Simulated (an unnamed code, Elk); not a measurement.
An Elk input for a self-consistent single point of Ca2H3Br (P1, 6 atoms in the cell) (DFT, PBEsol, all-electron FP-LAPW, Elk's shipped species files, default APW+lo basis):

```
tasks
  0

xctype
  22

rgkmax
  7.0

stype
  3

swidth
  0.000367493

avec
    7.3754874742    0.0000000480    0.0000000000
   -3.6877437786    6.3873594939    0.0000000000
    0.0000000000    0.0000000000   12.9512946869

sppath
  'species/'

atoms
  3   : nspecies
  'Ca.in'   : spfname
  2   : natoms; atposl, bfcmt below
  0.6765640000  0.3384590000  0.1847060000    0.0 0.0 0.0
  0.3398020000  0.6708000000  0.8148680000    0.0 0.0 0.0
  'H.in'   : spfname
  3   : natoms; atposl, bfcmt below
  0.6542990000  0.3258920000  0.8510780000    0.0 0.0 0.0
  0.3276740000  0.6661660000  0.1500030000    0.0 0.0 0.0
  -0.0002760000  -0.0009390000  -0.0022800000    0.0 0.0 0.0
  'Br.in'   : spfname
  1   : natoms; atposl, bfcmt below
  0.0019360000  -0.0003780000  0.5016250000    0.0 0.0 0.0

ngridk
  6 6 3
```

Q: Give the unnamed-code input for the same structure, mesh, smearing and functional.

A: One input that does it (others would too):

Input for the unnamed code:
```yaml
crystal:
  lattice:
    - [3.902940, 0.000000, 0.000000]
    - [-1.951470, 3.380045, 0.000000]
    - [0.000000, 0.000000, 6.853530]
  atoms:
    - { symbol: Ca, position: [0.676564, 0.338459, 0.184706] }
    - { symbol: Ca, position: [0.339802, 0.670800, 0.814868] }
    - { symbol: H, position: [0.654299, 0.325892, 0.851078] }
    - { symbol: H, position: [0.327674, 0.666166, 0.150003] }
    - { symbol: H, position: [-0.000276, -0.000939, -0.002280] }
    - { symbol: Br, position: [0.001936, -0.000378, 0.501625] }
basis:
  ecutwfc: 420.0
kpoints:
  mp_grid: { grid: [6, 6, 3] }
hamiltonian:
  xc: pbesol
  pseudopotentials: { paw: { folder: ./paw }, kind: paw }
scf:
  occupations: { method: fermi_dirac, width: 0.01 }
output:
  forces: true
  eigenvalues: true
  stress: true
```

Basis, cutoffs, solver keys and any potentials are the target program's own. This input uses DFT, PBEsol, plane waves, PAW files made with PBE.

The starting cell comes from a database of computed structures (which also holds hypothetical and non-ambient phases and stackings), without a prior relaxation at this level. Its atoms were displaced at random from the sites of space group no. 164.
